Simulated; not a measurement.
BN (monolayer of hexagonal BN), cut as armchair ribbon, 1.38 nm wide, H-ended edges; geometry relaxed with PBE. The relaxation kept the symmetry of its start, so a lower minimum of less symmetry isn't excluded. With PBE the gap on the k-mesh of the run is 4.53 eV. k-points: Γ-centred 1×1×6 mesh; occupations: Fermi-Dirac, 0.020 eV; spin polarisation not allowed. Spin-orbit coupling is left out.

Question: What gap does HSE06 give on the same geometry and mesh?

Answer: 5.81 eV, wider by 1.29 eV.
